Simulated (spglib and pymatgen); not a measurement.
P2Ir: monoclinic, a = 5.7723 Å, b = 5.8067 Å, c = 5.8725 Å, α = 90.00°, β = 111.25°, γ = 90.00°.

### Question
Give the spacings of the planes (3 -2 -1) and (3 -1 2) and the angle between them.

### Answer
d(3 -2 -1) = 1.603 Å, d(3 -1 2) = 1.268 Å, angle between normals 46.2°; both lie in the zone [-5 -9 3].

### Question
Compute d for (233) and (0 2 -1) and their interplanar angle.

### Answer
d(233) = 1.083 Å, d(0 2 -1) = 2.565 Å, angle between normals 81.5°; both lie in the zone [-9 2 4].

### Question
Give the spacings of the planes (203) and (031) and the angle between them.

### Answer
d(203) = 1.306 Å, d(031) = 1.825 Å, angle between normals 72.7°; both lie in the zone [-9 -2 6].

Coordinates from mp-10155 of the Materials Project (computed, not measured). Worked out with spglib and pymatgen to 0.01 Å.
